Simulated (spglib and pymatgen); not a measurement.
This cell was written in a non-standard basis with a shifted origin.

```
Er4CdNi
1.0
  -13.29210    -6.64605    -6.64605
   13.29210     0.00000     0.00000
    6.64605     0.00000     6.64605
Cd Er Ni
4 16 4
Direct
  0.80563   0.33259   0.14682
  0.80563   0.00887   0.47054
  0.12935   0.33259   0.79426
  0.12935   0.33259   0.47054
  0.59013   0.56298   0.09318
  0.66489   0.10036   0.86534
  0.09331   0.31457   0.09636
  0.46749   0.68875   0.09636
  0.46749   0.31457   0.47054
  0.46749   0.68875   0.47054
  0.27009   0.70556   0.47054
  0.96749   0.56298   0.84790
  0.84167   0.68875   0.84472
  0.96749   0.94034   0.47054
  0.34485   0.94034   0.84790
  0.96749   0.56298   0.47054
  0.46749   0.31457   0.84472
  0.66489   0.10036   0.47054
  0.27009   0.10036   0.07574
  0.96749   0.94034   0.09318
  0.25225   0.89404   0.04006
  0.25225   0.89404   0.47054
  0.68273   0.32452   0.47054
  0.68273   0.89404   0.90102
```

Find the space group, the conventional cell and the occupied Wyckoff positions.

Cubic, point group -43m, Pearson symbol cF96; the primitive cell holds 24 atoms. Sites, in one of the equivalent choices of origin:

Space group F-43m (No. 216); a = b = c = 13.292 Å, α = β = γ = 90.00°

```csv
atom,site,symmetry,x,y,z
Er,16e,.3m,0.5987,0.5987,0.5987
Er,24g,2.mm,0.0613,0.2500,0.2500
Er,24f,2.mm,0.0000,0.0000,0.1871
Cd,16e,.3m,0.8309,0.8309,0.8309
Ni,16e,.3m,0.3924,0.3924,0.3924
```

Coordinates from mp-1212924 of the Materials Project (computed, not measured). Worked out with spglib and pymatgen to 0.01 Å.
